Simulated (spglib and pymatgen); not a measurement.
```yaml
crystal:
  lattice:
    - [0.00000, 6.98015, 6.98015]
    - [6.98015, 0.00000, 6.98015]
    - [6.98015, 6.98015, 0.00000]
  atoms:
    - { symbol: Cs, position: [0.25000, 0.25000, 0.25000] }
    - { symbol: Cs, position: [0.75000, 0.75000, 0.75000] }
    - { symbol: Cd, position: [0.50000, 0.50000, 0.50000] }
    - { symbol: Cd, position: [0.00000, 0.00000, 0.00000] }
    - { symbol: Cd, position: [0.80053, 0.44121, 0.55879] }
    - { symbol: Cd, position: [0.19947, 0.55879, 0.44121] }
    - { symbol: Cd, position: [0.30053, 0.94121, 0.69947] }
    - { symbol: Cd, position: [0.69947, 0.05879, 0.30053] }
    - { symbol: Cd, position: [0.44121, 0.80053, 0.19947] }
    - { symbol: Cd, position: [0.55879, 0.19947, 0.80053] }
    - { symbol: Cd, position: [0.94121, 0.30053, 0.05879] }
    - { symbol: Cd, position: [0.05879, 0.69947, 0.94121] }
    - { symbol: Cd, position: [0.55879, 0.80053, 0.44121] }
    - { symbol: Cd, position: [0.44121, 0.19947, 0.55879] }
    - { symbol: Cd, position: [0.69947, 0.30053, 0.94121] }
    - { symbol: Cd, position: [0.30053, 0.69947, 0.05879] }
    - { symbol: Cd, position: [0.19947, 0.44121, 0.80053] }
    - { symbol: Cd, position: [0.80053, 0.55879, 0.19947] }
    - { symbol: Cd, position: [0.05879, 0.94121, 0.30053] }
    - { symbol: Cd, position: [0.94121, 0.05879, 0.69947] }
    - { symbol: Cd, position: [0.44121, 0.55879, 0.80053] }
    - { symbol: Cd, position: [0.55879, 0.44121, 0.19947] }
    - { symbol: Cd, position: [0.94121, 0.69947, 0.30053] }
    - { symbol: Cd, position: [0.05879, 0.30053, 0.69947] }
    - { symbol: Cd, position: [0.80053, 0.19947, 0.44121] }
    - { symbol: Cd, position: [0.19947, 0.80053, 0.55879] }
    - { symbol: Cd, position: [0.30053, 0.05879, 0.94121] }
    - { symbol: Cd, position: [0.69947, 0.94121, 0.05879] }
```

Convert this structure to an XYZ file.


```xyz
28
Lattice="0.0000 6.9802 6.9802 6.9802 0.0000 6.9802 6.9802 6.9802 0.0000" Properties=species:S:1:pos:R:3 pbc="T T T"
Cs     3.4901     3.4901     3.4901
Cs    10.4702    10.4702    10.4702
Cd     6.9802     6.9802     6.9802
Cd     0.0000     0.0000     0.0000
Cd     6.9802     9.4883     8.6675
Cd     6.9802     4.4720     5.2928
Cd    11.4522     6.9802     8.6675
Cd     2.5081     6.9802     5.2928
Cd     6.9802     4.4720     8.6675
Cd     6.9802     9.4883     5.2928
Cd     2.5081     6.9802     8.6675
Cd    11.4522     6.9802     5.2928
Cd     8.6675     6.9802     9.4883
Cd     5.2928     6.9802     4.4720
Cd     8.6675    11.4522     6.9802
Cd     5.2928     2.5081     6.9802
Cd     8.6675     6.9802     4.4720
Cd     5.2928     6.9802     9.4883
Cd     8.6675     2.5081     6.9802
Cd     5.2928    11.4522     6.9802
Cd     9.4883     8.6675     6.9802
Cd     4.4720     5.2928     6.9802
Cd     6.9802     8.6675    11.4522
Cd     6.9802     5.2928     2.5081
Cd     4.4720     8.6675     6.9802
Cd     9.4883     5.2928     6.9802
Cd     6.9802     8.6675     2.5081
Cd     6.9802     5.2928    11.4522
```

Structure: Materials Project mp-1713, relaxed with DFT. By spglib and pymatgen, symprec 0.01 Å.
